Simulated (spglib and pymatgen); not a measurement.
Simulated powder pattern, Fe Kα, λ = 1.93735 Å (kinematic, ideal powder, no thermal factors, no anomalous dispersion; the 14 strongest lines at most, above 1 %, up to 2θ = 90°):

```json
[
 {"2θ (°)": "17.54", "I/Imax (%)": "62"},
 {"2θ (°)": "23.15", "I/Imax (%)": "35"},
 {"2θ (°)": "23.46", "I/Imax (%)": "35"},
 {"2θ (°)": "24.07", "I/Imax (%)": "31"},
 {"2θ (°)": "24.28", "I/Imax (%)": "44"},
 {"2θ (°)": "26.75", "I/Imax (%)": "51"},
 {"2θ (°)": "34.07", "I/Imax (%)": "72"},
 {"2θ (°)": "34.69", "I/Imax (%)": "81"},
 {"2θ (°)": "34.84", "I/Imax (%)": "82"},
 {"2θ (°)": "34.87", "I/Imax (%)": "100"},
 {"2θ (°)": "36.78", "I/Imax (%)": "39"},
 {"2θ (°)": "39.76", "I/Imax (%)": "51"},
 {"2θ (°)": "42.01", "I/Imax (%)": "31"},
 {"2θ (°)": "43.31", "I/Imax (%)": "33"}
]
```

Q: Which structure gives this pattern?
(A) CsTlBr4, P2₁2₁2₁ (No. 19), a = 6.8432 Å, b = 7.7070 Å, c = 17.9398 Å, α = β = γ = 90.00°
(B) Ba4Tl13Hg3, Cm (No. 8), a = 12.5618 Å, b = 5.2166 Å, c = 19.7589 Å, α = γ = 90.00°, β = 100.74°
(C) TlCdBr3, Pnma (No. 62), a = 9.4841 Å, b = 4.1663 Å, c = 15.4977 Å, α = β = γ = 90.00°
(D) TlHg5Br11, C2/m (No. 12), a = 12.9342 Å, b = 15.7493 Å, c = 6.9601 Å, α = γ = 90.00°, β = 118.60°

A: D, TlHg5Br11, C2/m (No. 12), a = 12.9342 Å, b = 15.7493 Å, c = 6.9601 Å, α = γ = 90.00°, β = 118.60°

Other candidates: Ba4Tl13Hg3, DFT-relaxed, Materials Project mp-1228188; TlCdBr3, DFT-relaxed, Materials Project mp-28219; CsTlBr4, DFT-relaxed, Materials Project mp-573702.

Structure: Materials Project mp-1208065, relaxed with DFT. By spglib and pymatgen, symprec 0.01 Å.
